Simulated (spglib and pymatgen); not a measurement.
Te$_{4}$Mo$_{3}$: one structure

Te4Mo3: trigonal, a = 10.3584 Å, b = 10.3584 Å, c = 11.9471 Å, α = 90.00°, β = 90.00°, γ = 120.00°.

Question: Give the spacings of the planes (113) and (203) and the angle between them.

Answer: d(113) = 3.157 Å, d(203) = 2.978 Å, angle between normals 19.4°; both lie in the zone [3 3 -2].

Question: Give the spacings of the planes (100) and (133) and the angle between them.

Answer: d(100) = 8.971 Å, d(133) = 2.110 Å, angle between normals 54.0°; both lie in the zone [0 -1 1].

Question: Compute d for (-1 0 3) and (1 0 -1) and their interplanar angle.

Answer: d(-1 0 3) = 3.640 Å, d(1 0 -1) = 7.174 Å, angle between normals 150.8°; both lie in the zone [010].

Structure: Materials Project mp-8601, relaxed with DFT. Analysis: spglib and pymatgen, 0.01 Å.
